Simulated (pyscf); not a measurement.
Single points on ωB97X-D3(BJ)/def2-SVP structures (PySCF, gas phase).

Task: Estimate the classical barrier height and the reaction energy of H₂N–B(NH₂)–Cl + H₂O → H₂N–B(NH₂)–OH + HCl at ωB97M-D3(BJ)/def2-TZVP. The step runs on the singlet surface, breaks B–Cl, H–O and forms B–O, Cl–H; take the separated reactants as zero.

Result: ΔE‡ = 0.69 eV, ΔE = -0.14 eV. Zero-point energy shifts the barrier by +0.08 eV. It is a four-centre exchange, with an imaginary mode of 368i cm⁻¹. On the reactant side the descent ends in a complex (not fully relaxed), 0.20 eV under the separated species and 0.95 eV under the saddle at ωB97X-D3(BJ)/def2-TZVP. On the product side the descent ends in a complex, 0.33 eV under the separated species and 1.17 eV under the saddle at ωB97X-D3(BJ)/def2-TZVP. The reactants may also form a dative adduct at H₂N–B(NH₂)–Cl; it and routes through it were not searched. This is the saddle that the search found; another between the same sides may lie lower.
